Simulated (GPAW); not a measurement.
**MnGe7Te8 (GeTe32 Mn2 d4p26): which magnetic order is lowest**

Does MnGe7Te8 (GeTe32 Mn2 d4p26) prefer parallel or opposed moments, or none?

Method: PBE; plane waves with GPAW's PAW setups, scalar-relativistic, in GPAW 26.7.0.

## (1) Set-up

It takes space group Pmma (No. 51, orthorhombic). The conventional cell has a = 6.020 Å, b = 12.040 Å, c = 12.040 Å, α = 90.00°, β = 90.00°, γ = 90.00°. Nearest to Mn lie 6 Te at 3.01 Å. Nearest to Te lie 5 Ge at 3.01 Å and 1 Mn at 3.01 Å. Nearest to Ge lie 6 Te at 3.01 Å. Nearest to Te lie 3 Mn at 3.01 Å and 3 Ge at 3.01 Å. Nearest to Te lie 6 Ge at 3.01 Å. substitutional dopants on the host's lattice, its constants typed without a cited source, atoms not relaxed. Farther neighbours and most contacts between anions are not listed.

The cell is a made-up one and need not be a known phase.

## (2) Run 1 (ferro ++)

Parallel moments need no larger cell; this start tests for a ferromagnetic state only.

File order1.py:

```python
import json
import numpy as np
from ase import Atoms
from ase.parallel import paropen, parprint
from gpaw import GPAW

atoms = Atoms(['Mn', 'Te', 'Mn', 'Te', 'Ge', 'Te', 'Ge', 'Te', 'Ge', 'Te', 'Ge', 'Te', 'Ge', 'Te', 'Ge', 'Te', 'Ge', 'Te', 'Ge', 'Te', 'Ge', 'Te', 'Ge', 'Te', 'Ge', 'Te', 'Ge', 'Te', 'Ge', 'Te', 'Ge', 'Te'],
    cell=[[12.04, 0.0, 0.0],
         [0.0, 12.04, 0.0],
         [0.0, 0.0, 6.02]],
    scaled_positions=[[0.0, 0.0, 0.0],
         [0.25, 0.0, 0.0],
         [0.0, 0.25, 0.5],
         [0.25, 0.25, 0.5],
         [0.25, 0.0, 0.5],
         [0.0, 0.0, 0.5],
         [0.25, 0.25, 0.0],
         [0.0, 0.25, 0.0],
         [0.0, 0.5, 0.0],
         [0.25, 0.5, 0.0],
         [0.0, 0.75, 0.5],
         [0.25, 0.75, 0.5],
         [0.25, 0.5, 0.5],
         [0.0, 0.5, 0.5],
         [0.25, 0.75, 0.0],
         [0.0, 0.75, 0.0],
         [0.5, 0.0, 0.0],
         [0.75, 0.0, 0.0],
         [0.5, 0.25, 0.5],
         [0.75, 0.25, 0.5],
         [0.75, 0.0, 0.5],
         [0.5, 0.0, 0.5],
         [0.75, 0.25, 0.0],
         [0.5, 0.25, 0.0],
         [0.5, 0.5, 0.0],
         [0.75, 0.5, 0.0],
         [0.5, 0.75, 0.5],
         [0.75, 0.75, 0.5],
         [0.75, 0.5, 0.5],
         [0.5, 0.5, 0.5],
         [0.75, 0.75, 0.0],
         [0.5, 0.75, 0.0]],
    pbc=True,
    magmoms=[4.5, 0.0, 4.5, 0.0, 0.0, 0.0, 0.0, 0.0, 0.0, 0.0, 0.0, 0.0, 0.0, 0.0, 0.0, 0.0, 0.0, 0.0, 0.0, 0.0, 0.0, 0.0, 0.0, 0.0, 0.0, 0.0, 0.0, 0.0, 0.0, 0.0, 0.0, 0.0])
atoms.calc = GPAW(mode={'name': 'pw', 'ecut': 450},
    xc='PBE',
    kpts={'size': (3, 3, 5), 'gamma': True},
    occupations={'name': 'fermi-dirac', 'width': 0.05},
    convergence={'density': 1e-05, 'energy': 1e-05},
    maxiter=200,
    mixer={'name': 'pulay', 'beta': 0.05, 'nmaxold': 6, 'weight': 50},
    symmetry={'tolerance': 1e-4},
    txt='order1.txt')
e = atoms.get_potential_energy(force_consistent=True)
res = {'free_energy': e, 'energy_sigma0': atoms.get_potential_energy(), 'fermi_energy': atoms.calc.get_fermi_level()}
res['moments'] = atoms.get_magnetic_moments().tolist()
res['total'] = atoms.get_magnetic_moment()
parprint('site moments (muB):', np.round(res['moments'], 3))
parprint(f"total moment: {res['total']:.3f} muB")
parprint(f'free energy: {e:.6f} eV')
atoms.calc.write('order1.gpw')
with paropen('results.json', 'w') as f:
    json.dump(res, f)
```

Command:

```console
OMP_NUM_THREADS=1 mpirun -n 4 gpaw python order1.py > order1.log
```

Numbers of over 12 decimals in the logs are rounded to 6 here.

Output:

```text
site moments (muB): [4.172e+00 1.100e-02 4.172e+00 1.100e-02 1.000e-02 3.000e-02 1.000e-02
 3.000e-02 1.900e-02 0.000e+00 1.900e-02 0.000e+00 5.000e-03 1.200e-02
 5.000e-03 1.200e-02 1.600e-02 1.100e-02 1.600e-02 1.100e-02 1.000e-02
 1.000e-03 1.000e-02 1.000e-03 2.000e-03 0.000e+00 2.000e-03 0.000e+00
 5.000e-03 1.000e-03 5.000e-03 1.000e-03]
total moment: 9.998 muB
free energy: -135.972152 eV

--- order1.txt ---
Input parameters:
  mode=PW(ecut=450),
  convergence={'density': 1e-05, 'energy': 1e-05},
  kpts=MonkhorstPack(size=(3, 3, 5), gamma=True),
  maxiter=200,
  mixer=Pulay(name='pulay', nmaxold=6, beta=0.05, weight=50, sigma=0.015, g_ss=None),
  occupations=Occupations(name='fermi-dirac', width=0.05),
  symmetry=Symmetry(tolerance=0.0001),
  xc=XC(name='PBE')

Diagonalizing LCAO Hamiltonian
Converting LCAO to pw mode
        .-----------------------------.
       /|                             |
      / |                             |
     /  |                             |
    /   |                             |
   /  Ge|     Te     Ge      Te       |
  /     |                             |
 *   Te .---Ge------Te-----Ge---------.
 |     /                             /
 | Mn /e  Te  Ge  Ge Te  Te  Ge     /
 Te  Ge Ge  Te  Te  Ge Ge  Te      /
 |  /                             /
 | Te     Ge      Te     Ge      /
 |/                             /
 Mn-----Te------Ge-----Te------*

Atoms  # Å, Bohr magnetons
|    | symbol |        x |        y |        z |    initial magnetic moments |
|----|--------|----------|----------|----------|-----------------------------|
|  0 |     Mn | 0.000000 | 0.000000 | 0.000000 | ( 0.0000,  0.0000,  4.5000) |
|  1 |     Te | 3.010000 | 0.000000 | 0.000000 | ( 0.0000,  0.0000,  0.0000) |
|  2 |     Mn | 0.000000 | 3.010000 | 3.010000 | ( 0.0000,  0.0000,  4.5000) |
|  3 |     Te | 3.010000 | 3.010000 | 3.010000 | ( 0.0000,  0.0000,  0.0000) |
|  4 |     Ge | 3.010000 | 0.000000 | 3.010000 | ( 0.0000,  0.0000,  0.0000) |
|  5 |     Te | 0.000000 | 0.000000 | 3.010000 | ( 0.0000,  0.0000,  0.0000) |
|  6 |     Ge | 3.010000 | 3.010000 | 0.000000 | ( 0.0000,  0.0000,  0.0000) |
|  7 |     Te | 0.000000 | 3.010000 | 0.000000 | ( 0.0000,  0.0000,  0.0000) |
|  8 |     Ge | 0.000000 | 6.020000 | 0.000000 | ( 0.0000,  0.0000,  0.0000) |
|  9 |     Te | 3.010000 | 6.020000 | 0.000000 | ( 0.0000,  0.0000,  0.0000) |
| 10 |     Ge | 0.000000 | 9.030000 | 3.010000 | ( 0.0000,  0.0000,  0.0000) |
| 11 |     Te | 3.010000 | 9.030000 | 3.010000 | ( 0.0000,  0.0000,  0.0000) |
| 12 |     Ge | 3.010000 | 6.020000 | 3.010000 | ( 0.0000,  0.0000,  0.0000) |
| 13 |     Te | 0.000000 | 6.020000 | 3.010000 | ( 0.0000,  0.0000,  0.0000) |
| 14 |     Ge | 3.010000 | 9.030000 | 0.000000 | ( 0.0000,  0.0000,  0.0000) |
| 15 |     Te | 0.000000 | 9.030000 | 0.000000 | ( 0.0000,  0.0000,  0.0000) |
| 16 |     Ge | 6.020000 | 0.000000 | 0.000000 | ( 0.0000,  0.0000,  0.0000) |
| 17 |     Te | 9.030000 | 0.000000 | 0.000000 | ( 0.0000,  0.0000,  0.0000) |
| 18 |     Ge | 6.020000 | 3.010000 | 3.010000 | ( 0.0000,  0.0000,  0.0000) |
| 19 |     Te | 9.030000 | 3.010000 | 3.010000 | ( 0.0000,  0.0000,  0.0000) |
| 20 |     Ge | 9.030000 | 0.000000 | 3.010000 | ( 0.0000,  0.0000,  0.0000) |
| 21 |     Te | 6.020000 | 0.000000 | 3.010000 | ( 0.0000,  0.0000,  0.0000) |
| 22 |     Ge | 9.030000 | 3.010000 | 0.000000 | ( 0.0000,  0.0000,  0.0000) |
| 23 |     Te | 6.020000 | 3.010000 | 0.000000 | ( 0.0000,  0.0000,  0.0000) |
| 24 |     Ge | 6.020000 | 6.020000 | 0.000000 | ( 0.0000,  0.0000,  0.0000) |
| 25 |     Te | 9.030000 | 6.020000 | 0.000000 | ( 0.0000,  0.0000,  0.0000) |
| 26 |     Ge | 6.020000 | 9.030000 | 3.010000 | ( 0.0000,  0.0000,  0.0000) |
| 27 |     Te | 9.030000 | 9.030000 | 3.010000 | ( 0.0000,  0.0000,  0.0000) |
| 28 |     Ge | 9.030000 | 6.020000 | 3.010000 | ( 0.0000,  0.0000,  0.0000) |
| 29 |     Te | 6.020000 | 6.020000 | 3.010000 | ( 0.0000,  0.0000,  0.0000) |
| 30 |     Ge | 9.030000 | 9.030000 | 0.000000 | ( 0.0000,  0.0000,  0.0000) |
| 31 |     Te | 6.020000 | 9.030000 | 0.000000 | ( 0.0000,  0.0000,  0.0000) |

Unit cell  # Å
| periodic |         x |         y |        z |   lengths |    angles |
|----------|-----------|-----------|----------|-----------|-----------|
|      yes | 12.040000 |  0.000000 | 0.000000 | 12.040000 | 90.000000 |
|      yes |  0.000000 | 12.040000 | 0.000000 | 12.040000 | 90.000000 |
|      yes |  0.000000 |  0.000000 | 6.020000 |  6.020000 | 90.000000 |

Number of symmetries: 4

BZ-sampling:
  Number of BZ points: 45
  Number of IBZ points: 12

  Monkhorst-Pack size: [3, 3, 5]
  Monkhorst-Pack shift: [0, 0, 0]

K-points  # in reciprocal-cell coordinates
|     |                                coordinates |     weight |
|-----|--------------------------------------------|------------|
|   0 | (  0.00000000,   0.00000000,   0.00000000) | 0.02222222 |
|   1 | (  0.00000000,   0.00000000,   0.20000000) | 0.04444444 |
|   2 | (  0.00000000,   0.00000000,   0.40000000) | 0.04444444 |
|   3 | (  0.00000000,   0.33333333,   0.00000000) | 0.04444444 |
|   4 | (  0.00000000,   0.33333333,   0.20000000) | 0.08888889 |
|   5 | (  0.00000000,   0.33333333,   0.40000000) | 0.08888889 |
|   6 | (  0.33333333,   0.00000000,   0.00000000) | 0.04444444 |
|   7 | (  0.33333333,   0.00000000,   0.20000000) | 0.08888889 |
|   8 | (  0.33333333,   0.00000000,   0.40000000) | 0.08888889 |
|   9 | (  0.33333333,   0.33333333,   0.00000000) | 0.08888889 |
| ... |                                            |            |
|  11 | (  0.33333333,   0.33333333,   0.40000000) | 0.17777778 |

Plane wave coefficients: 18958
Cutoff: 450.000000 eV

Spin-components: 2 (collinear spins)
Bands:           119
Projectors:      162
Spin-degeneracy: 1
Datatype:        complex128

Parallelization:
  kpt:    4
  domain: 1
  band:   1

Density:
  Valence electrons: 182.0
  Components: 2
  Grid points: [60 60 30]
  Charge: 0.0  # |e|

Potential:
  Grid points: [60 60 30]

species:
  Mn:
    name:    Manganese
    Z:       25.0
    valence: 15
    core:    10
    charge:  0.0  # [|e|]
    compensation charges:
      type: gauss
      rc: 0.38  # [Å]
      lmax: 2
    cutoffs:
      filter: 2.14  # [Å]
      core: 0.86  # [Å]
    projectors
    | kind |    occ | energy [eV] | rcut [Å] |
    |------|--------|-------------|----------|
    |   3s |  2.000 |     -85.859 |    1.275 |
    |   4s |  2.000 |      -5.106 |    1.275 |
    |   3p |  6.000 |     -54.597 |    1.281 |
    |   4p |  0.000 |      -1.371 |    1.281 |
    |   3d |  5.000 |      -6.771 |    1.138 |
    |    d |        |      20.441 |    1.138 |

    Using partial waves for Mn as LCAO basis

  Te:
    name:    Tellurium
    Z:       52.0
    valence: 6
    core:    46
    charge:  0.0  # [|e|]
    compensation charges:
      type: gauss
      rc: 0.36  # [Å]
      lmax: 2
    cutoffs:
      filter: 2.09  # [Å]
      core: 3.17  # [Å]
    projectors
    | kind |    occ | energy [eV] | rcut [Å] |
    |------|--------|-------------|----------|
    |   5s |  2.000 |     -15.089 |    1.180 |
    |   5p |  4.000 |      -5.955 |    1.196 |
    |    s |        |      12.123 |    1.180 |
    |    p |        |      21.256 |    1.196 |
    |    d |        |       0.000 |    1.238 |

    Using partial waves for Te as LCAO basis

  Ge:
    name:    Germanium
    Z:       32.0
    valence: 4
    core:    28
    charge:  0.0  # [|e|]
    compensation charges:
      type: gauss
      rc: 0.32  # [Å]
      lmax: 2
    cutoffs:
      filter: 1.77  # [Å]
      core: 3.42  # [Å]
    projectors
    | kind |    occ | energy [eV] | rcut [Å] |
    |------|--------|-------------|----------|
    |   4s |  2.000 |     -11.726 |    1.005 |
    |   4p |  2.000 |      -3.896 |    1.005 |
    |    s |        |      15.485 |    1.005 |
    |    p |        |      23.315 |    1.005 |
    |    d |        |       0.000 |    1.005 |

    Using partial waves for Ge as LCAO basis

Reference energy: -3819046.041022  # eV

eigensolver:
  PPCG
  Converge bands: occupied
  niter=2

density mixing:
  Pulay-Mixer
  Linear mixing parameters: 0.05
  Old densities: 6
  Fourier metric: weight=50, sigma=0.015

occupation numbers:
  Fermi-Dirac:
    width: 0.0500  # eV

poisson solver:
  ecut: 3600.000000  # eV

xc functional:
  name: PBE with 2 nearest neighbor stencil

convergence criteria:
- Maximum integral of absolute [dens]ity change: 1e-05 electrons / valence electron
- Maximum [total energy] change in last 3 cyles: 1e-05 eV / valence electron
- Maximum integral of absolute [eigenst]ate change: 4e-08 eV^2 / valence electron
maximum number of iterations: 200

SCF iterations
|iter     |      energy | eigst |  dens |  magmom |
|---------|-------------|-------|-------|---------|
|iter:   1|       0s | -136.402139 | -0.05 |       |  +9.0113|
|iter:   2|      36s | -136.059557 | -1.34 | -1.20 |  +9.0227|
|iter:   3|      72s | -135.955869 | -2.40 | -1.28 |  +9.0877|
|iter:   4|     108s | -135.941593 | -1.82 | -1.32 |  +9.4565|
|iter:   5|     144s | -135.906079 | -2.25 | -1.57 |  +9.5562|
|iter:   6|     179s | -135.969292 | -2.74 | -1.66 |  +9.7206|
|iter:   7|     215s | -135.953313 | -2.65 | -1.81 |  +9.7747|
|iter:   8|     250s | -135.981863 | -2.77 | -1.94 |  +9.9680|
|iter:   9|     286s | -135.973685 | -3.88 | -2.36 |  +9.9776|
|iter:  10|     322s | -135.970806 | -3.63 | -2.52 |  +9.9935|
[... 11 iterations left out ...]
|iter:  22|     704s | -135.971415c| -7.78c| -4.04 |  +9.9986|
|iter:  23|     722s | -135.971416c| -7.65c| -4.07 |  +9.9983|
|iter:  24|     742s | -135.971418c| -7.61c| -4.16 |  +9.9982|
|iter:  25|     769s | -135.971419c| -7.20 | -4.25 |  +9.9979|
|iter:  26|     787s | -135.971419c| -7.87c| -4.58 |  +9.9978|
|iter:  27|     804s | -135.971420c| -8.25c| -4.68 |  +9.9978|
|iter:  28|     822s | -135.971420c| -8.06c| -4.74 |  +9.9978|
|iter:  29|     839s | -135.971420c| -8.30c| -4.91 |  +9.9978|
|iter:  30|     857s | -135.971420c| -8.43c| -4.93 |  +9.9978|
|iter:  31|     875s | -135.971420c| -8.48c| -5.04c|  +9.9978|

Converged in 31 steps
Energy contributions relative to reference atoms: (reference = -3819046.041022)

Energy contributions:
  Kinetic:         168.127634
  Coulomb:        -172.654781
  Zero:              2.660178
  External:          0.000000
  Xc:             -134.103719
  Entropy:          -0.001464
  Spinorbit:         0.000000
  ----------------------------
  Free energy:    -135.972152
  Extrapolated:   -135.971420

dipole moment: (-337.325847, -350.420742, -356.955618)  # |e|*Ang

Total magnetic moment: (0.000000, 0.000000, 9.997813)

Local magnetic moments
|        x |        y |        z |
|----------|----------|----------|
| 0.000000 | 0.000000 | 4.171874 |  # Mn   0
| 0.000000 | 0.000000 | 0.010641 |  # Te   1
| 0.000000 | 0.000000 | 4.171874 |  # Mn   2
| 0.000000 | 0.000000 | 0.010641 |  # Te   3
| 0.000000 | 0.000000 | 0.010129 |  # Ge   4
| 0.000000 | 0.000000 | 0.030093 |  # Te   5
| 0.000000 | 0.000000 | 0.010129 |  # Ge   6
| 0.000000 | 0.000000 | 0.030093 |  # Te   7
| 0.000000 | 0.000000 | 0.018920 |  # Ge   8
| 0.000000 | 0.000000 | 0.000210 |  # Te   9
| 0.000000 | 0.000000 | 0.018920 |  # Ge  10
| 0.000000 | 0.000000 | 0.000210 |  # Te  11
| 0.000000 | 0.000000 | 0.005250 |  # Ge  12
| 0.000000 | 0.000000 | 0.011840 |  # Te  13
| 0.000000 | 0.000000 | 0.005250 |  # Ge  14
| 0.000000 | 0.000000 | 0.011840 |  # Te  15
[...]
| 0.000000 | 0.000000 | 0.010129 |  # Ge  22
| 0.000000 | 0.000000 | 0.001224 |  # Te  23
| 0.000000 | 0.000000 | 0.002220 |  # Ge  24
| 0.000000 | 0.000000 | 0.000210 |  # Te  25
| 0.000000 | 0.000000 | 0.002220 |  # Ge  26
| 0.000000 | 0.000000 | 0.000210 |  # Te  27
| 0.000000 | 0.000000 | 0.005250 |  # Ge  28
| 0.000000 | 0.000000 | 0.000676 |  # Te  29
| 0.000000 | 0.000000 | 0.005250 |  # Ge  30
| 0.000000 | 0.000000 | 0.000676 |  # Te  31

Fermi level: 6.273
Eigenvalues  # (at kpt = [0.000, 0.000, 0.000])
| band index |      eig [eV] | occ [0-1] |      eig [eV] | occ [0-1] |
|------------|---------------|-----------|---------------|-----------|
|          0 |       -75.769 |     1.000 |       -71.124 |     1.000 |
|        ... |               |           |               |           |
|         83 |         4.524 |     1.000 |         5.515 |     1.000 |
|         84 |         4.564 |     1.000 |         5.518 |     1.000 |
|         85 |         4.570 |     1.000 |         5.676 |     1.000 |
|         86 |         4.674 |     1.000 |         6.665 |     0.000 |
|         87 |         4.675 |     1.000 |         6.732 |     0.000 |
|         88 |         4.941 |     1.000 |         6.799 |     0.000 |
|         89 |         5.140 |     1.000 |         6.838 |     0.000 |
|         90 |         5.268 |     1.000 |         6.937 |     0.000 |
|         91 |         5.296 |     1.000 |         6.995 |     0.000 |
|         92 |         5.447 |     1.000 |         7.011 |     0.000 |
|         93 |         5.656 |     1.000 |         7.016 |     0.000 |
|         94 |         5.658 |     1.000 |         7.058 |     0.000 |
|         95 |         6.052 |     0.988 |         7.059 |     0.000 |
|         96 |         6.815 |     0.000 |         7.069 |     0.000 |
|         97 |         6.966 |     0.000 |         7.144 |     0.000 |
|         98 |         7.011 |     0.000 |         7.239 |     0.000 |
|        ... |               |           |               |           |
|        118 |        10.332 |     0.000 |        10.360 |     0.000 |

Gap: 0.467 eV
Transition (v -> c):
  (s=0, k=2, n=95, [0.00, 0.00, 0.40]) -> (s=1, k=2, n=86, [0.00, 0.00, 0.40])
No difference between direct/indirect transitions
```

Run time: 15 min. Hardware: 4 MPI ranks of Arm Neoverse V1, shared host; peak memory 3 GiB; 62 min of CPU time.

Spin moment in the augmentation sphere by element, in μB:

```tsv
element	atoms	mean	spread (r.m.s.)	least	largest
Mn	2	4.17	0.00	4.17	4.17
Te	16	0.01	0.01	0.00	0.03
Ge	14	0.01	0.01	0.00	0.02
```

The atoms farthest from the mean of their element:

```tsv
atom	x, y, z (Å)	spin moment in the augmentation sphere (μB)
Te6	0.00, 0.00, 3.01	0.03
Te8	0.00, 3.01, 0.00	0.03
Ge11	0.00, 9.03, 3.01	0.02
Ge9	0.00, 6.02, 0.00	0.02
Te10	3.01, 6.02, 0.00	0.00
Te12	3.01, 9.03, 3.01	0.00
Te28	9.03, 9.03, 3.01	0.00
Te26	9.03, 6.02, 0.00	0.00
```

Read from the output:

- magnetization: 9.998 μB
- final state: ferromagnetic

After 31 cycles the largest moment stands at 4.17 μB.

(Part 1 of 2 ends here.)

[Logs and program files are shortened in this print: banners, set-up blocks, solver, clock and traceback lines can be left out without a mark of their own.]

[Logs are printed without paths, hosts, clocks, repeated set-up lines and the standing remarks that a program may print on its own settings, such as how far it seeks lower states.]

[Hosts, paths, dates, database ids (printed as entryN), source tags and the programs' standing remarks are cut or masked in the printed files.]

[Where a cell is said to come from a database of computed structures, the database is the Materials Project.]
